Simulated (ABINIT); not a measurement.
Worked example: self-consistent single point of BaHfO₃ (Pm-3m, 5 atoms in the cell) in ABINIT.

Method: PBEsol, PAW (JTH v2.0 PBE PAW, files made for PBE) (plane waves; ABINIT 10.0.3).

```xyz
5
Lattice="4.1225 0.0000 0.0000 0.0000 4.1225 0.0000 0.0000 0.0000 4.1225" Properties=species:S:1:pos:R:3 pbc="T T T"
Ba     0.0000     0.0000     0.0000
Hf     2.0612     2.0612     2.0612
O      2.0612     0.0000     2.0612
O      0.0000     2.0612     2.0612
O      2.0612     2.0612     0.0000
```

Reference input (self-consistent single point, DFT, PBE, plane waves, PAW (JTH v2.0 PBE PAW)): pseudos = [Ba.GGA_PBE-JTH.xml, Hf.GGA_PBE-JTH.xml, O.GGA_PBE-JTH.xml]; ecut = 24 Ha; pawecutdg = 48 Ha; pawxcdev = 0; occopt = 3; tsmear = 0.00073499 Ha; ngkpt = 6 6 6; nshiftk = 1; shiftk = 0 0 0; potentials = JTH v2.0 PBE PAW; nband = 27; kptopt = 1. This run's input differs from it in these lines:

```diff
@@ -22,2 +22,3 @@
 pawxcdev 0
+ixc -116133
 occopt 3
```

Output (repeated stretches shortened):

```
--- !BeginCycle
solver: {iscf: 17, nstep: 60, nline: 4, wfoptalg: 10, }
tolerances: {tolvrs: 1.00E-10, }
...

     iter   Etot(hartree)      deltaE(h)  residm     nres2
 ETOT  1  -122.78034472814    -1.228E+02 2.134E+00 3.442E+01
 ETOT  2  -124.62520089855    -1.845E+00 5.289E-02 1.188E+01
 ETOT  3  -124.61369679337     1.150E-02 4.343E-02 1.754E+00
 ETOT  4  -124.61136443303     2.332E-03 5.411E-03 4.778E-01
 ETOT  5  -124.61058296729     7.815E-04 4.467E-03 8.503E-03
   [... 5 lines left out ...]
 ETOT 11  -124.61068564895     3.779E-10 3.635E-04 1.042E-07
 ETOT 12  -124.61068564889     6.347E-11 1.902E-04 1.434E-08
 ETOT 13  -124.61068564887     1.491E-11 1.715E-04 1.008E-09
 ETOT 14  -124.61068564888    -6.693E-12 1.038E-04 6.509E-11
 At SCF step   14       nres2   =  6.51E-11 < tolvrs=  1.00E-10 =>converged.

 Cartesian components of stress tensor (hartree/bohr^3)
  sigma(1 1)= -1.40886349E-04  sigma(3 2)=  0.00000000E+00
  sigma(2 2)= -1.40886349E-04  sigma(3 1)=  0.00000000E+00
  sigma(3 3)= -1.40886349E-04  sigma(2 1)=  0.00000000E+00

 ----iterations are completed or convergence reached----

 reduced coordinates (array xred) for    5 atoms
       0.000000000000      0.000000000000      0.000000000000
       0.500000000000      0.500000000000      0.500000000000
       0.500000000000      0.000000000000      0.500000000000
       0.000000000000      0.500000000000      0.500000000000
       0.500000000000      0.500000000000      0.000000000000
 cartesian forces (eV/Angstrom) at end:
    1     -0.00000000000000    -0.00000000000000    -0.00000000000000
   [... lines left out ...]
 Fermi (or HOMO) energy (hartree) =   0.09616   Average Vxc (hartree)=  -0.42274
 Fermi (or HOMO) energy (eV) =   2.61658   Average Vxc (eV)= -11.50342
   [... lines left out ...]
'-kT*entropy'       :  1.25439888335810E-15
total_energy        : -1.24610684592442E+02
total_energy_eV     : -3.39082917150232E+03
...

-Cartesian components of stress tensor (GPa)         [Pressure=  4.1450E+00 GPa]
- sigma(1 1)= -4.14501881E+00  sigma(3 2)=  0.00000000E+00
- sigma(2 2)= -4.14501881E+00  sigma(3 1)=  0.00000000E+00
- sigma(3 3)= -4.14501881E+00  sigma(2 1)=  0.00000000E+00

 Calculation completed.
```

The run converged in 14 iterations. Against the reference run the pressure goes from 10.01 to 4.15 GPa and the gap on the mesh goes from 3.666 to 3.552 eV.

The starting cell has typed, rounded lattice constants, without a prior relaxation at this level. Its lattice was rescaled by a random factor within 2.5 % of one. Spin-orbit coupling is off. The potentials were made for another functional than the one used. With a pressure of about 4 GPa the cell is away from its equilibrium volume at this level.

Cost on one core of a shared machine: roughly 50 s.
